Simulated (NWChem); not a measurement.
|  | SMILES | formula | geometry optimised at |
|---|---|---|---|
| A | FC[Si@@H](F)Cl | CH3ClF2Si | PBE0/def2-SVP |
| B | [Al]([NH2])([NH2])[F] | AlN2H4F | PBE0/def2-SVP |
| C | CN(B)C | C2H8BN | B3LYP/6-31G* (spherical d) |
| D | [F][Ba][F] | BaF2 | PBE-D3(BJ)/def2-SVP |

Task: Rank by lowest singlet excitation energy, lowest first, as NWChem gives it at B3LYP/def2-SVP, full TDDFT; def2 core potentials past Kr. Flexible species stand in one conformer each, which need not be the lowest.

Result: D (4.84 eV), B (5.33 eV), C (7.06 eV), A (7.63 eV)
